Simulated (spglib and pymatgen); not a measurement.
# CeSi3Rh: one structure

Space group I4mm (No. 107); a = b = 4.2214 Å, c = 9.8281 Å, α = β = γ = 90.00°

```json
[
 {"atom": "Ce", "site": "2a", "symmetry": "4mm", "x": "0.0000", "y": "0.0000", "z": "0.0009"},
 {"atom": "Si", "site": "2a", "symmetry": "4mm", "x": "0.0000", "y": "0.0000", "z": "0.4170"},
 {"atom": "Si", "site": "4b", "symmetry": "2mm.", "x": "0.0000", "y": "0.5000", "z": "0.2666"},
 {"atom": "Rh", "site": "2a", "symmetry": "4mm", "x": "0.0000", "y": "0.0000", "z": "0.6579"}
]
```

Question: Which reflections appear in the electron diffraction pattern down [010]?

Answer: one of each Friedel pair, out to 0.72 1/Å (kinematic intensities, thin crystal, no double diffraction; above 0.5 % of the strongest):

```
hkl     g (1/Å)  d (Å)  I (%)
------  -------  -----  -----
002       0.203  4.914    2.4
101       0.258  3.879    7.8
1 0 -1    0.258  3.879    7.8
103       0.386  2.588     56
1 0 -3    0.386  2.588     56
004       0.407  2.457     21
200       0.474  2.111    100
202       0.516  1.939    1.3
2 0 -2    0.516  1.939    1.3
105       0.561  1.782     19
1 0 -5    0.561  1.782     19
006       0.610  1.638    9.0
204       0.625  1.601    8.0
2 0 -4    0.625  1.601    8.0
301       0.718  1.393    1.9
3 0 -1    0.718  1.393    1.9
```

Coordinates from mp-1070394 of the Materials Project (computed, not measured). Worked out with spglib and pymatgen to 0.01 Å.
